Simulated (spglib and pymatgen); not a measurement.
**DyAl: a form to analyse**

```yaml
crystal:
  lattice:
    - [5.81018, 0.00000, 0.00000]
    - [0.00000, 11.38480, 0.00000]
    - [0.00000, 0.00000, 5.59806]
  atoms:
    - { symbol: Dy, position: [0.09772, 0.83272, 0.75000] }
    - { symbol: Dy, position: [0.90228, 0.16728, 0.25000] }
    - { symbol: Dy, position: [0.09772, 0.66728, 0.25000] }
    - { symbol: Dy, position: [0.90228, 0.33272, 0.75000] }
    - { symbol: Dy, position: [0.33740, 0.51479, 0.75000] }
    - { symbol: Dy, position: [0.66260, 0.48521, 0.25000] }
    - { symbol: Dy, position: [0.33740, 0.98521, 0.25000] }
    - { symbol: Dy, position: [0.66260, 0.01479, 0.75000] }
    - { symbol: Al, position: [0.43178, 0.25000, 0.00000] }
    - { symbol: Al, position: [0.56822, 0.75000, 0.00000] }
    - { symbol: Al, position: [0.56822, 0.75000, 0.50000] }
    - { symbol: Al, position: [0.43178, 0.25000, 0.50000] }
    - { symbol: Al, position: [0.83719, 0.59866, 0.75000] }
    - { symbol: Al, position: [0.16281, 0.40134, 0.25000] }
    - { symbol: Al, position: [0.83719, 0.90134, 0.25000] }
    - { symbol: Al, position: [0.16281, 0.09866, 0.75000] }
```

Q: Give the reciprocal lattice vectors (with 2π) and the volume of the Brillouin zone.

A: rows in 1/Å:
```
1.0814  0.0000  0.0000
0.0000  0.5519  0.0000
0.0000  0.0000  1.1224
```

Zone volume 0.6699 Å⁻³.

Q: How many irreducible k-points remain of a Γ-centred 4×2×4 mesh, with time reversal?

A: 18 of 32.

Structure: Materials Project mp-433, relaxed with DFT. Worked out with spglib and pymatgen to 0.01 Å.
